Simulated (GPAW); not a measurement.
A computed N K-edge spectrum of one site in a crystal of N, Ta and Ti, with its zero at a photon energy of about 394.2 eV (raw 402.0 eV, less 7.8 eV of added terms; LDA puts this hole about 4 eV below PBE, itself good to a few eV). Method: GPAW, LDA, excited-electron core hole (neutral cell) in a small cell, dipole transitions, broadening that rises with energy, without spin-orbit coupling.

Energy from the lowest empty level; intensity scaled to a mean of 1 over the first 20 eV:

| E (eV) | intensity |
| --- | --- |
| -2.00 | 0.00 |
| -1.25 | 0.00 |
| -0.50 | 0.14 |
| 0.25 | 1.03 |
| 1.00 | 1.67 |
| 1.75 | 2.36 |
| 2.50 | 1.41 |
| 3.25 | 0.98 |
| 4.00 | 1.20 |
| 4.75 | 1.17 |
| 5.50 | 0.95 |
| 6.25 | 0.89 |
| 7.00 | 1.06 |
| 7.75 | 1.02 |
| 8.50 | 0.98 |
| 9.25 | 1.08 |
| 10.00 | 1.15 |
| 10.75 | 1.28 |
| 11.50 | 1.52 |
| 12.25 | 1.52 |
| 13.00 | 1.15 |
| 13.75 | 0.68 |
| 14.50 | 0.40 |
| 15.25 | 0.36 |
| 16.00 | 0.46 |
| 16.75 | 0.57 |
| 17.50 | 0.59 |
| 18.25 | 0.52 |
| 19.00 | 0.43 |
| 19.75 | 0.37 |
| 20.50 | 0.34 |
| 21.25 | 0.31 |
| 22.00 | 0.30 |
| 22.75 | 0.31 |
| 23.50 | 0.33 |
| 24.25 | 0.39 |
| 25.00 | 0.49 |
| 25.75 | 0.62 |
| 26.50 | 0.78 |
| 27.25 | 0.94 |
| 28.00 | 1.08 |
| 28.75 | 1.23 |
| 29.50 | 1.34 |

Question: Which coordination does this site have?

A K edge sees empty p states; the first features are N p mixed into the empty d states of the Ta and Ti neighbours, and the broad ones above probably into the cations' higher empty bands. It is atom 2 of rock-salt (TiN)1-x(TaN)x, x = 0.125, with 1 Ti at 2.11 Å, 4 Ti at 2.13 Å and 1 Ta at 2.14 Å (octahedral). Its main maxima below 24 eV lie at 1.7 eV (2.37), 4.3 eV (1.21), 7.2 eV (1.07), 11.9 eV (1.57) and 17.2 eV (0.60). A near-edge spectrum doesn't fix the structure by itself; it is matched against candidates. The holes are only 6.0 Å apart, so the shape is probably not converged with cell size; no larger cell was run here.

Wall times in the study that this comes from, which may hold more runs than are used here (GPAW, LDA, TaTi7N8, 16 atoms, cutoff 500 eV), all on 4 MPI ranks of Arm Neoverse V2, shared host:

| run | k-mesh | spectrum's k-mesh | empty bands | core hole | wall time |
| --- | --- | --- | --- | --- | --- |
| SCF | 4×4×4 | – | – | – | 2.5 min |
| core-level spectrum | 5×5×5 | 6×6×6 | 121 | XCH | 11 min |

[Hosts, paths, dates, database ids (printed as entryN), source tags and the programs' standing remarks are cut or masked in the printed files.]

[Lists of maxima count a maximum above −3 eV only where it reaches 4 % of the highest in the window and stands out from its surroundings by 2 % of it (1.5 % where it reaches 55 %); shoulders and weaker maxima are passed over, and of the rest the first, up to two pre-edge ones and the few strongest are named.]
